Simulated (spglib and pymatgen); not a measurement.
```cif
data_Cs12F24Sc4
_chemical_formula_sum 'Cs12 Sc4 F24'
_space_group_name_H-M_alt 'Fm-3m'
_space_group_IT_number 225
_space_group_name_Hall '-F 4 2 3'
_cell_length_a 9.62584
_cell_length_b 9.62584
_cell_length_c 9.62584
_cell_angle_alpha 90.000
_cell_angle_beta 90.000
_cell_angle_gamma 90.000
loop_
_atom_site_label
_atom_site_type_symbol
_atom_site_symmetry_multiplicity
_atom_site_Wyckoff_symbol
_atom_site_fract_x
_atom_site_fract_y
_atom_site_fract_z
_atom_site_occupancy
Cs1 Cs 8 c 0.25000 0.25000 0.25000 1
Cs2 Cs 4 b 0.50000 0.50000 0.50000 1
Sc1 Sc 4 a 0.00000 0.00000 0.00000 1
F1 F 24 e 0.00000 0.00000 0.21010 1
```

How many optical modes are there at Γ, of which symmetry, and which show in IR and Raman spectra?

Point group m-3m, 10 atoms in the primitive cell, 30 modes. Γ = A1g + Eg + T1g + 2T2g + 5T1u + T2u. Acoustic: T1u. IR active: 4T1u. Raman active: A1g + Eg + 2T2g. Silent: T1g + T2u. (Labels as in phonopy's character tables, standard setting.)

Coordinates from mp-1112965 of the Materials Project (computed, not measured). By spglib and pymatgen, symprec 0.01 Å.
